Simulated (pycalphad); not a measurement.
CALPHAD calculation (pycalphad, COST 507 light-alloy database (1999)), 1 atm. The data set is of 1999 and partly superseded. Amounts are mole fractions of atoms.

Q: Give the equilibrium state of Y-0.97Cu (at.%) at 1317 °C.

A: HCP_A3, fraction 0.946, with <0.01 Cu at.%; LIQUID, fraction 0.054, with 17.9 Cu at.%.

Q: Give the equilibrium state of Y-0.97Cu (at.%) at 357 °C.

A: HCP_A3, fraction 0.981, with <0.01 Cu at.%; CUY, fraction 0.019, with 50.0 Cu at.%.

Database names, with the compositions (at.%) that they take in these runs: CUY: Y 50 Cu 50. HCP_A3 is hcp.
